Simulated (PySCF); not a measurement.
Gas-phase reaction: 2 CH₃CF₃ + 2 C₄H₆ (butadiene) = 3 CH₂CF₂ + 6 CH₂

Method: PySCF energies plus ideal-gas RRHO corrections (1 bar). † marks an energy on the PBE0/def2-TZVP geometry and frequencies. CCSD(T) freezes the core. Open shells (unrestricted): CH₂ (multiplicity 3); the rest are closed-shell singlets. B3LYP is the form with VWN-RPA correlation. CCSD(T) isn't extrapolated to the basis-set limit; its ΔH°(298 K) is 2489.7 kJ in def2-SVP and 2515.5 kJ in def2-TZVPP. The harmonic model lacks anharmonicity and excited electronic states, which grow with temperature; levels with a mode under 35 cm⁻¹ are left out. Internal rotation in CH₃CF₃, C₄H₆ (butadiene) is treated as a harmonic vibration of one conformer, which makes the entropy rough.

ΔH° and ΔS° at 298 K: B3LYP/def2-TZVP† 2486 kJ, 840 J/K; BLYP/def2-TZVP† 2468 kJ, 840 J/K; CCSD(T)/def2-TZVPP† 2515 kJ, 840 J/K.

Q: With the heat capacities included, give log10 K (1 bar) at 600, 800, 1000, 1200, 1800 K from B3LYP/def2-TZVP†, BLYP/def2-TZVP†, CCSD(T)/def2-TZVPP†.

A: 
```json
[
 {"T (K)": "600", "B3LYP/def2-TZVP†": "-171.9", "BLYP/def2-TZVP†": "-170.4", "CCSD(T)/def2-TZVPP†": "-174.5"},
 {"T (K)": "800", "B3LYP/def2-TZVP†": "-117.6", "BLYP/def2-TZVP†": "-116.4", "CCSD(T)/def2-TZVPP†": "-119.5"},
 {"T (K)": "1000", "B3LYP/def2-TZVP†": "-85.0", "BLYP/def2-TZVP†": "-84.1", "CCSD(T)/def2-TZVPP†": "-86.6"},
 {"T (K)": "1200", "B3LYP/def2-TZVP†": "-63.4", "BLYP/def2-TZVP†": "-62.6", "CCSD(T)/def2-TZVPP†": "-64.7"},
 {"T (K)": "1800", "B3LYP/def2-TZVP†": "-27.7", "BLYP/def2-TZVP†": "-27.2", "CCSD(T)/def2-TZVPP†": "-28.5"}
]
```
